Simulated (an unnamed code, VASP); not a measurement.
# TaAl2 (TaAl2 in the C11b ordering): VASP beside the unnamed code

Aim: how closely do two programs agree when they are given the same cell, functional and k mesh? The cell is generated by rule, not measured, and may not be a known phase. The cell is taken from a series of runs on this material, whose earlier steps may have relaxed, scaled, displaced or heated it; both programs get it as it stands.

Main program and level: unnamed code; plane waves, with VASP 6.6.1 beside it; PBE.

The structure was built from a prototype and need not be the compound's stable phase.

## 1. Set-up

Symmetry: I4/mmm, No. 139, tetragonal system. Conventional cell: a = 3.136 Å, b = 3.136 Å, c = 10.048 Å, α = 90.00°, β = 90.00°, γ = 90.00°. Nearest to Ta lie 8 Al at 2.81 Å and 4 Ta at 3.14 Å. Nearest to Al lie 4 Al at 2.72 Å and 4 Ta at 2.81 Å. Farther neighbours are not listed.

## 2. The unnamed code: relaxation of cell and atoms, PBE

The unnamed code runs on its default PAW (the set named soft_2) files.

The relaxed volume is the usual yardstick between codes: in a stiff, nearly cubic crystal its relative difference is about their pressure difference at one cell divided by the bulk modulus.

File input.yaml:

```yaml
crystal:
  lattice:
    - [3.135652404, 0.0, -1.6095e-06]
    - [0.0, 3.135652404, -1.6095e-06]
    - [1.5678287809, 1.5678287809, 5.0241446601]
  atoms:
    - { symbol: Ta, position: [0.0, 0.0, 0.0] }
    - { symbol: Al, position: [0.6716991684, 0.6716991684, 0.6566016631] }
    - { symbol: Al, position: [0.3283008316, 0.3283008316, 0.3433983369] }
kpoints:
  mp_grid: { grid: [10, 10, 10] }
hamiltonian:
  xc: pbe
scf:
  occupations: { method: methfessel_paxton, width: 0.2 }
output:
  forces: true
  stress: true
  eigenvalues: true
  write_density: true
  write_potential: true
  elf: true
  volumetric_format: npy
relax:
  adjacent_minimum: "off"
  f_tol: 0.001
  max_steps: 60
  cell: { stress_tol: 0.01 }
```

On the command line:

```sh
$ dft run input.yaml --threads 4 --pin off --max-ram 8192MiB --backend cpu --events-out ev --progress --plain --runs-dir out
```

Numbers of over 12 decimals in the logs are rounded to 6 here.

Log:

```text
Engine: dft, x86_64-unknown-linux-gnu
Pseudopotentials: kind: paw
Pseudopotential: Ta, paw, valence charge 13, recommended cutoff 420 eV (normal), Ta.paw
Pseudopotential: Al, paw, valence charge 3, recommended cutoff 420 eV (normal), Al.paw
Functional definition: PBE
  parameter kappa = 0.804
  parameter beta = 0.066725
  exchange = pbe_x(kappa = kappa, mu = beta*pi^2/3)
  correlation = pbe_c(beta = beta)
Crystal: 3 atoms, lattice volume = 49.399 Å³
Basis set: ecut = 420 eV, 981 PW (Γ), exchange–correlation on 48×48×80 points (8 copies of the dense FFT grid, shifted against one another)
Bands: 14, of which v1, the nominal top of the filled ones, is band 10 counted from 1 (9 counted from 0)
Symmetry: 16 space group operations
Space group: I4/mmm (ITA 139), of the structure as read, at distance tolerance 3.7e-5 Å
k-points: 102 of 1000
Non-local potential: Ta, projectors of the file, l = 0: 3, l = 1: 2, l = 2: 2, l = 3: 1
Non-local potential: Al, projectors of the file, l = 0: 2, l = 1: 2, l = 2: 1
PAW form: soft (Blöchl's): semilocal exchange-correlation on the pseudo side does not see the compensation charge
PAW one-centre angular grid: Ta, 590 points (default); XC on 64 Gauss nodes
PAW one-centre angular grid: Al, 110 points (default); XC on 64 Gauss nodes
Initial density: superposition of atomic densities (neutral atoms: chi_scale 0, normalization atom), corrected by the library's trained network
Initial wavefunctions: pseudopotential atomic-orbital guess
Functional: x = pbe(κ = 0.804, μ = 0.219515), c = pbe(β = 0.066725)
SCF iter   1: F=—  HF=-11007.452241 eV  |F-HF|=—  |Δ(HF+E_count)|=         —  Δρ=4.77e-3  dr2=1.12e-2  ethr=1.77e-3  ⟨swp⟩=5.1  Hψ=7994  notcnv=0
preconditioner: auto → Kerker (q_TF=auto, 2.327 Å⁻¹)  [metal: Δε(μ)=0.002 eV  Ē_g=6.171 eV  σ=0.200 eV  W_gap=0.01  n_scr=10 (ndim 8)  ℏωp=17.5 eV  f_vac=0.000  D(μ)=1.96/eV (n_scr^D=12)]
SCF iter   2: F=—  HF=-11007.450876 eV  |F-HF|=—  |Δ(HF+E_count)|=   1.36e-3  S|Δr|=    0.00e0  Δρ=2.66e-3  dr2=3.28e-3  ethr=5.92e-5  ⟨swp⟩=1.0  Hψ=2247  notcnv=0
SCF iter   3: F=—  HF=-11007.450322 eV  |F-HF|=—  |Δ(HF+E_count)|=   5.54e-4  S|Δr|=    0.00e0  Δρ=3.65e-4  dr2=7.46e-5  ethr=1.73e-5  ⟨swp⟩=1.9  Hψ=1767  notcnv=0
SCF iter   4: F=—  HF=-11007.450289 eV  |F-HF|=—  |Δ(HF+E_count)|=   3.28e-5  S|Δr|=    0.00e0  Δρ=6.79e-5  dr2=2.43e-6  ethr=3.93e-7  ⟨swp⟩=2.2  Hψ=1837  notcnv=0
SCF iter   5: F=-11007.450289 eV  HF=-11007.450289 eV  |F-HF|=4.91e-9  |Δ(HF+E_count)|=   4.09e-7  S|Δr|=    0.00e0  Δρ=1.14e-5  dr2=4.07e-8  ethr=5.26e-10  ⟨swp⟩=7.5  Hψ=9334  notcnv=0
SCF 1 converged in 5 iterations: F = -11007.450289 eV  dr2 = 4.07e-8
  greatest PAW one-centre occupation: 0.999 electrons in one spin orbital (limit 2), on the Ta atom at site 0 (counted from 0), in its partial waves of l = 0
relax step   1: F+E_penalty+E_count = -11007.45028877 eV  Δ(F+E_penalty+E_count) = +0.000e0 eV  max|allowed force component| = 2.132e-3 eV/Å  Δτ_max = 0.0000 Å  P = -0.020 GPa  Ω = 49.399 Å³  (5 SCF iters, dr2 threshold 1.00e-7 eV, accepted)
[...]
relax step   2: F+E_penalty+E_count = -11007.45032015 eV  Δ(F+E_penalty+E_count) = -3.137e-5 eV  max|allowed force component| = 1.156e-3 eV/Å  Δτ_max = 0.0003 Å  P = +0.033 GPa  Ω = 49.380 Å³  energy of the carried Pulay correction = +6.988e-6 eV  (4 SCF iters, dr2 threshold 8.10e-9 eV, accepted)
[...]
relax step   3: F+E_penalty+E_count = -11007.45031596 eV  Δ(F+E_penalty+E_count) = +4.187e-6 eV  max|allowed force component| = 1.598e-3 eV/Å  Δτ_max = 0.0002 Å  P = -0.018 GPa  Ω = 49.400 Å³  energy of the carried Pulay correction = -5.475e-7 eV  (4 SCF iters, dr2 threshold 7.24e-9 eV, accepted)
[...]
relax step   4: F+E_penalty+E_count = -11007.45031888 eV  Δ(F+E_penalty+E_count) = -2.922e-6 eV  max|allowed force component| = 1.743e-4 eV/Å  Δτ_max = 0.0001 Å  P = +0.000 GPa  Ω = 49.394 Å³  energy of the carried Pulay correction = +1.740e-6 eV  (4 SCF iters, dr2 threshold 1.48e-9 eV, accepted)
[...]
relax step   5: F+E_penalty+E_count = -11007.45031195 eV  Δ(F+E_penalty+E_count) = +6.929e-6 eV  max|allowed force component| = 1.707e-4 eV/Å  Δτ_max = 0.0000 Å  P = +0.000 GPa  Ω = 49.394 Å³  stress off target by 3.10e-3 GPa  SCF on the basis re-selected at this cell (its energy is not comparable with the rows above)  (5 SCF iters)
basis re-selected at this cell: Δ(F+E_penalty+E_count) = +6.929e-6 eV, ΔP = -0.000 GPa vs the last step (what re-selecting the basis moved, of the pressure what is left beyond the Pulay correction that the steps carried, after the strain that the cell walked since its last selection, with what the two solves' SCF thresholds leave and, on support functions, any second-order correction that the steps lacked; it is no m [...]
SCF converged after 5 iterations
Stability not checked: this state was not tested for a lower state beside it, because cold or Methfessel-Paxton smearing, or corrected tetrahedra, fill the levels in a way that the test cannot read (fill_not_monotonic; see scf.lower_state_search)
Free energy (F): -11007.450312 eV
Harris-Foulkes:  -11007.450312 eV  (|F-HF|=0.00e0)
Internal energy: -11007.450754 eV  (E = F + TS)
E sigma→0 (E₀):  -11007.450422 eV
Entropy (-TS):   0.000442 eV (0.147 meV/atom)
Fermi energy:    12.258134 eV
Step filling:    the computed levels leave a gap of 0.0003 eV = 0.0 smearing widths at the electron count; against every level under it full and every level over it empty, smearing changes F+E_penalty+E_count by -0.771 meV and its σ→0 estimate by -0.882 meV
--- Per-component energies (eV) ---
  E_band       = -149.548697
  E_kinetic    = 412.270208
  E_local      = -982.051633  (includes V_loc(G=0)·N_el)
  E_nonlocal   = 35.055090
  E_hartree    = 384.056087
  E_xc         = -298.398265
  E_vxc        = -262.542450  (∫ρ·V_xc dr)
  E_paw        = -9331.445125  (= ΣΔE_a)
  E_vpaw       = -120.392233  (= ΣTr[D̂ρ^β])
  E_aug_tail   = 0.000140  (compensation charges beyond the density's cutoff)
  E_ewald      = -1226.937255
  E_smearing   = 0.000442  (= −TS)
  E_closure    = -0.000000  (closes the sum)
  Σ components = -11007.450312   (vs F -11007.450312, Δ=0.00e0)
--- Forces (eV/Å), atoms counted from 1 ---
  atom   1  Ta     0.00000000     0.00000000     0.00000000
  atom   2  Al    -0.00000000    -0.00000000    -0.00017072
  atom   3  Al     0.00000000     0.00000000     0.00017072
  max |Σ_I F_I| component: 0.00e0 eV/Å
--- Stress (GPa, compression-positive) ---
       -0.001067      -0.000000       0.000000
       -0.000000      -0.001067       0.000000
        0.000000       0.000000       0.003100
  P = ⅓ Tr σ = 0.0003 GPa (0.003 kbar)
--- Band table (eV; the first three rows and the last of 102) ---
  k-point 0: bands = [... 6 lower, 8.3956, 10.2135, 12.8521, 12.8521, 14.6582, 15.4865, 16.7520, 18.5402]
  k-point 1: bands = [... 6 lower, 8.8231, 10.2021, 12.8940, 12.8940, 14.6060, 15.4882, 16.8481, 17.9199]
  k-point 2: bands = [... 6 lower, 9.4996, 10.1730, 13.0135, 13.0135, 14.5090, 15.4927, 17.1239, 17.1640]
  k-point 101: bands = [... 6 lower, 8.6416, 9.6126, 10.8957, 11.4657, 11.5925, 13.7966, 15.4219, 16.0590]
--- Relaxed structure (4 steps of the walk, 4 accepted, 1 SCFs on fresh bases) ---
  F+E_penalty+E_count = -11007.45031195 eV   max|allowed force component| = 1.707e-4 eV/Å   (the final SCF, on the basis selected at the relaxed cell)
  cell:  # Å, volume = 49.3944 Å³
    - [3.133075, -4.1273930886845146e-13, -1.608193886310501e-6]
    - [-4.1273930886859837e-13, 3.133075, -1.6081938863107872e-6]
    - [1.566540, 1.566540, 5.031946]
  atoms:
    - { symbol: Ta, position: [0, 0, 0] }
    - { symbol: Al, position: [0.671637, 0.671637, 0.656727] }
    - { symbol: Al, position: [0.328363, 0.328363, 0.343273] }
```

Run time: 11 s. Hardware: 4 threads of Intel Xeon Platinum 8259CL at 2.50GHz (Skylake/Cascade Lake), shared host; peak memory 0.47 GiB.

## 3. VASP: relaxation of cell and atoms, PBE

The same cell, functional, mesh and smearing now go to VASP, with its own data sets.

Lines of VASP's logs that name or quote its potential files are left out.

File INCAR:

```
SYSTEM = TaAl2
PREC = Accurate
ENCUT = 500
EDIFF = 1E-07
NELM = 120
ISMEAR = 1
SIGMA = 0.2
LREAL = .FALSE.
ALGO = Normal
GGA = PE
NBANDS = 14
LASPH = .TRUE.
LORBIT = 11
LWAVE = .FALSE.
LCHARG = .FALSE.
ISIF = 3
IBRION = 2
NSW = 80
EDIFFG = -0.005
GGA_COMPAT = .FALSE.
NELMIN = 4
KPAR = 2
```

File POSCAR:

```
TaAl2
1.0
    3.1356520000      0.0000000000     -0.0000020000
    0.0000000000      3.1356520000     -0.0000020000
    1.5678290000      1.5678290000      5.0241450000
Ta Al
1 2
Direct
    0.0000000000      0.0000000000      0.0000000000
    0.6716991060      0.6716991060      0.6566018072
    0.3283007945      0.3283007945      0.3433983918
```

File KPOINTS:

```
Automatic mesh
0
Gamma
10 10 10
0 0 0
```

The projector-augmented-wave data sets are Ta_pv and Al (PBE family, release 64).

On the command line:

```sh
$ mpirun -np 2 vasp_std
```

Log:

```text
[banner, memory and clock lines left out]
running    2 mpi-ranks, on    1 nodes
 distrk:  each k-point on    1 cores,    2 groups
 distr:  one band on    1 cores,    1 groups

 POSCAR found type information on POSCAR TaAl
 POSCAR found :  2 types and       3 ions
 LDA part: xc-table for (Slater+PW92), standard interpolation
 POSCAR, INCAR and KPOINTS ok, starting setup
 FFT: planning ... GRIDC
 FFT: planning ... GRID_SOFT
 FFT: planning ... GRID
 WAVECAR not read
 entering main loop
       N       E                     dE             d eps       ncg     rms          rms(c)
DAV:   1     0.718648428188E+02    0.71865E+02   -0.79258E+03  2856   0.102E+03
DAV:   2    -0.184093739765E+02   -0.90274E+02   -0.87027E+02  3534   0.244E+02
DAV:   3    -0.204060624388E+02   -0.19967E+01   -0.19431E+01  3684   0.330E+01
DAV:   4    -0.204281859210E+02   -0.22123E-01   -0.22107E-01  3362   0.375E+00
DAV:   5    -0.204285560238E+02   -0.37010E-03   -0.37009E-03  3714   0.511E-01    0.128E+01
DAV:   6    -0.196332581666E+02    0.79530E+00   -0.25924E+00  3384   0.116E+01    0.535E+00
DAV:   7    -0.195262232359E+02    0.10703E+00   -0.34636E-01  3078   0.333E+00    0.247E+00
DAV:   8    -0.195025763481E+02    0.23647E-01   -0.53726E-02  3536   0.188E+00    0.365E-01
DAV:   9    -0.195006051663E+02    0.19712E-02   -0.37009E-03  3294   0.430E-01    0.110E-01
DAV:  10    -0.195005795758E+02    0.25591E-04   -0.15181E-04  3606   0.949E-02    0.571E-02
DAV:  11    -0.195005793669E+02    0.20894E-06   -0.22867E-05  3554   0.292E-02    0.591E-03
DAV:  12    -0.195005789573E+02    0.40954E-06   -0.12450E-06  3336   0.690E-03    0.475E-03
DAV:  13    -0.195005786260E+02    0.33130E-06   -0.13450E-07  2398   0.285E-03    0.104E-03
DAV:  14    -0.195005785926E+02    0.33424E-07   -0.14954E-08  1680   0.110E-03
   1 F= -.19500579E+02 E0= -.19500698E+02  d E =-.195006E+02
[...]
2 F= -.19500589E+02 E0= -.19500717E+02  d E =-.106331E-04
[...]
3 F= -.19500597E+02 E0= -.19500740E+02  d E =-.179318E-04
 curvature:  -1.51 expect dE=-0.309E-04 dE for cont linesearch -0.872E-07
 trial: gam= 1.65853 g(F)=  0.222E-06 g(S)=  0.202E-04 ort =-0.861E-06 (trialstep = 0.341E+00)
 search vector abs. value=  0.530E-04
 bond charge predicted
       N       E                     dE             d eps       ncg     rms          rms(c)
DAV:   1    -0.195006154854E+02   -0.19060E-04   -0.42520E-04  2982   0.170E-01    0.192E-02
DAV:   2    -0.195006033145E+02    0.12171E-04   -0.50358E-05  3390   0.464E-02    0.773E-03
DAV:   3    -0.195006017827E+02    0.15318E-05   -0.32013E-06  3192   0.107E-02    0.409E-03
DAV:   4    -0.195006012305E+02    0.55216E-06   -0.90723E-07  3554   0.709E-03    0.139E-03
DAV:   5    -0.195006011511E+02    0.79412E-07   -0.60269E-08  1532   0.205E-03
   4 F= -.19500601E+02 E0= -.19500751E+02  d E =-.462670E-05
 trial-energy change:   -0.000005  1 .order   -0.000005   -0.000006   -0.000003
 step:   0.6696(harm=  0.6696)  dis= 0.00003  next Energy=   -19.500603 (dE=-0.637E-05)
 reached required accuracy - stopping structural energy minimisation
```

Parts of OUTCAR (step 3):

```text
ion  position               nearest neighbor table
   1  0.000  0.000  0.000-   2 2.81   2 2.81   2 2.81   2 2.81   3 2.81   3 2.81   3 2.81   3 2.81
                             3 3.30   2 3.30
   2  0.672  0.672  0.657-   3 2.72   3 2.72   3 2.72   3 2.72   1 2.81   1 2.81   1 2.81   1 2.81
                             1 3.30
   3  0.328  0.328  0.343-   2 2.72   2 2.72   2 2.72   2 2.72   1 2.81   1 2.81   1 2.81   1 2.81
                             1 3.30

  LATTYP: Found a body centered tetragonal cell.
 ALAT       =     3.1356520000
 C/A-ratio  =     3.2045309875

 Subroutine GETGRP returns: Found 16 space group operations
 (whereof 16 operations were pure point group operations)

The static configuration has the point symmetry D_4h.

 Found    102 irreducible k-points:

   k-points           NKPTS =    102   k-points in BZ     NKDIM =    102   number of bands    NBANDS=     14

   dimension x,y,z NGX =    24 NGY =   24 NGZ =   40
   dimension x,y,z NGXF=    48 NGYF=   48 NGZF=   80

   ENCUT  =  500.0 eV  36.75 Ry    6.06 a.u.   5.72  5.72 10.01*2*pi/ulx,y,z

   NELECT =      17.0000    total number of electrons

 k-points in reciprocal lattice and weights: Automatic mesh
   0.00000000  0.00000000  0.00000000       0.001
   0.10000000  0.00000000 -0.00000000       0.008
   0.20000000  0.00000000 -0.00000000       0.008
   0.30000000  0.00000000 -0.00000000       0.008
   0.40000000  0.00000000 -0.00000000       0.008
   0.50000000  0.00000000 -0.00000000       0.004
   0.10000000  0.10000000 -0.00000000       0.008
   0.20000000  0.10000000 -0.00000000       0.016
   0.30000000  0.10000000 -0.00000000       0.016
[...]
-0.10000000 -0.10000000  0.40000000       0.004
  -0.00000000 -0.00000000  0.50000000       0.001

 average (electrostatic) potential at core
       1 -35.4006       2 -72.6709       3 -72.6709

 E-fermi :   7.4961

 k-point     1 :       0.0000    0.0000    0.0000
  band No.  band energies     occupation
    ...
      3     -26.8105      2.00000
      4      -3.0297      2.00000
      5       2.3273      2.00000
      6       3.6375      2.00000
      7       5.4546      2.00000
      8       8.0858     -0.00025
      9       8.0858     -0.00025
     10       9.8952     -0.00000
     11      10.7199     -0.00000
     12      12.0183      0.00000
    ...

 k-point     2 :       0.1000    0.0000   -0.0000
  band No.  band energies     occupation
    ...
      4      -2.8425      2.00000
      5       2.3690      2.00000
      6       3.7773      2.00000
      7       5.5393      2.00000
      8       7.4872      1.07520
      9       8.1772     -0.00002
     10       9.8945     -0.00000
     11      10.2651     -0.00000
     12      11.8587      0.00000
     13      13.2519      0.00000
    ...

 k-point     3 :       0.2000    0.0000   -0.0000
  band No.  band energies     occupation
    ...
      4      -2.2954      2.00000
      5       2.4742      2.00000
      6       4.1300      2.00000
      7       5.6000      2.00000
      8       6.3313      2.00000
      9       8.4309     -0.00000
     10       9.4077     -0.00000
     11       9.9049     -0.00000
     12      11.0200     -0.00000
     13      12.6952      0.00000
    ...

  Total        0.0111067      0.0111067      0.0135944      0.0000000      0.0000000      0.0000000
  in kB        0.3603779      0.3603779      0.4410955      0.0000000      0.0000000      0.0000000
  external PRESSURE =       0.3872838 kB  Pullay stress =       0.0000000 kB

  energy-cutoff  :      500.00
  volume of cell :       49.38
      direct lattice vectors                 reciprocal lattice vectors
     3.133156278 -0.000000000 -0.000001999     0.319166908 -0.000000063 -0.099402232
    -0.000000000  3.133156278 -0.000001999    -0.000000063  0.319166908 -0.099402232
     1.566581143  1.566581143  5.030075791     0.000000127  0.000000127  0.198804083

 POSITION                                       TOTAL-FORCE (eV/Angst)
 -----------------------------------------------------------------------------------
      1.56658      1.56658      5.03008         0.000000      0.000000     -0.000000
      3.13316      3.13316      3.30270         0.000000      0.000000      0.002468
      1.56658      1.56658      1.72737        -0.000000     -0.000000     -0.002468
 -----------------------------------------------------------------------------------
    total drift:                                0.000000      0.000000      0.000079

  FREE ENERGIE OF THE ION-ELECTRON SYSTEM (eV)
  ---------------------------------------------------
  free  energy   TOTEN  =       -19.5006011511 eV

  energy  without entropy=      -19.5010501377  energy(sigma->0) =      -19.50075081

 reached required accuracy - stopping structural energy minimisation

 total charge
# of ion       s       p       d       tot
------------------------------------------
    1        0.322   6.152   2.333   8.807
    2        0.422   0.383   0.000   0.804
    3        0.422   0.383   0.000   0.804
--------------------------------------------------
tot          1.165   6.918   2.333  10.416

[... 3 further parts left out ...]
```

CONTCAR:

```
TaAl2
   1.00000000000000
     3.1331562781591380   -0.0000000000000011   -0.0000019985588180
    -0.0000000000000011    3.1331562781591380   -0.0000019985588180
     1.5665811427837431    1.5665811427837431    5.0300757909045428
  Ta              Al
     1     2
Direct
     0.0000000000000000    0.0000000000000000    1.0000000000000000
     0.6717040635474798    0.6717040635474798    0.6565918921050353
     0.3282958369525208    0.3282958369525208    0.3434083068949634
```

The run keeps the 16 symmetry operations of its start, so it cannot find a distortion of lower symmetry.

## 4. Side by side

Known differences besides the potentials themselves: the data sets hold 19 valence electrons in the unnamed code (on its default PAW (the set named soft_2) files) and 17 in VASP; the cutoff is 420 eV in the unnamed code and 500 eV in VASP; the unnamed code adds a Pulay correction to the stress that steers its cell, VASP none. Total energies have different zeros and are not compared.

Both answers:

| quantity | unnamed code | VASP | difference |
| --- | --- | --- | --- |
| volume (Å³) | 49.39 | 49.38 | +0.03 % |
| edge a after relaxation, in the typed setting (Å) | 3.133 | 3.133 | +0.00 % |
| edge c after relaxation, in the typed setting (Å) | 5.498 | 5.496 | +0.03 % |

(Part 1 of 2 ends here.)

[Lines on the potential files, build, host, timing and source positions are cut from VASP's logs without a mark.]

[Logs are printed without paths, hosts, clocks, repeated set-up lines and the standing remarks that a program may print on its own settings, such as how far it seeks lower states.]

[Hosts, paths, dates, database ids (printed as entryN), source tags and the programs' standing remarks are cut or masked in the printed files.]

[VASP runs that did not converge can be left out without a line of their own.]
